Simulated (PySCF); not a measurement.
Gas-phase reaction: C₂H₄ + 2 CH₃ = C₄H₁₀ (n-butane)

Method: PySCF energies (xtb for GFN2) plus ideal-gas RRHO corrections (1 bar). Table values come from the NASA 1993 polynomials. S°(298 K) at PBE0/def2-TZVP differs from the NASA 1993 table for C₄H₁₀ (n-butane) (-9 J/mol/K); whether the harmonic model or the table's entry is off was not settled. † marks an energy on the PBE0/def2-TZVP geometry and frequencies; other levels use their own. MP2 freezes the core. 6-31G* has spherical d functions here. Open shells (unrestricted): CH₃ (multiplicity 2); the rest are closed-shell singlets. GFN2 has no spin-polarisation term. B3LYP is the form with VWN-RPA correlation. MP2 isn't extrapolated to the basis-set limit; its ΔH°(298 K) is -499.9 kJ in def2-SVP and -490.4 kJ in def2-TZVPP. The harmonic model lacks anharmonicity and excited electronic states, which grow with temperature; levels with a mode under 35 cm⁻¹ are left out. Internal rotation in C₄H₁₀ (n-butane) is treated as a harmonic vibration of one conformer, which makes the entropy rough.

```
level              ΔH°(298 K), kJ  minus table  ΔG°(2000 K), kJ
-----------------  --------------  -----------  ---------------
table                      -472.1            -            120.9
B3LYP/def2-TZVP†           -428.1         44.0            189.8
GFN2-xTB                   -658.3       -186.2            -36.6
HF/6-31G*                  -341.7        130.4            304.9
M06-2X/def2-TZVP†          -479.4         -7.3            138.5
MP2/def2-SVP†              -499.9        -27.8            118.0
MP2/def2-TZVPP†            -490.4        -18.3            127.5
PBE0/def2-SVP†             -503.0        -30.9            114.9
LDA/def2-TZVP†             -594.3       -122.2             23.6
```
